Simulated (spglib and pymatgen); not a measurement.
**Li2CoO2 in P-3m1**

Space group P-3m1 (No. 164); a = b = 3.1530 Å, c = 5.1242 Å, α = β = 90.00°, γ = 120.00°

```tsv
atom	site	symmetry	x	y	z
Li	2d	3m.	0.6667	0.3333	0.3575
Co	1a	-3m.	0.0000	0.0000	0.0000
O	2d	3m.	0.3333	0.6667	0.2371
```

Decompose the zone-centre vibrations into irreducible representations and say which are IR or Raman active.

Point group -3m, 5 atoms in the primitive cell, 15 modes. Γ = 2A1g + 2Eg + 3A2u + 3Eu. Acoustic: A2u + Eu. IR active: 2A2u + 2Eu. Raman active: 2A1g + 2Eg. Silent: none. (Labels as in phonopy's character tables, standard setting.)

Which tensor components does the point group allow?


| Property | Result |
|---|---|
| Point group | -3m |
| Centre of inversion | yes |
| Chiral (Sohncke) group | no |
| Spontaneous polarisation | forbidden |
| Dielectric tensor | 2 independent; non-zero ε11, ε22, ε33 |
| Piezoelectric tensor | all zero |
| Elastic tensor | 6 independent; non-zero C11, C12, C13, C14, C22, C23, C24, C33, C44, C55, C56, C66 |

(Cartesian frame: a along x, b in the xy plane; Voigt indices.)

The structure is the DFT-relaxed one (GGA, GGA+U or r2SCAN) of Materials Project entry mp-755297. Worked out with spglib and pymatgen to 0.01 Å.
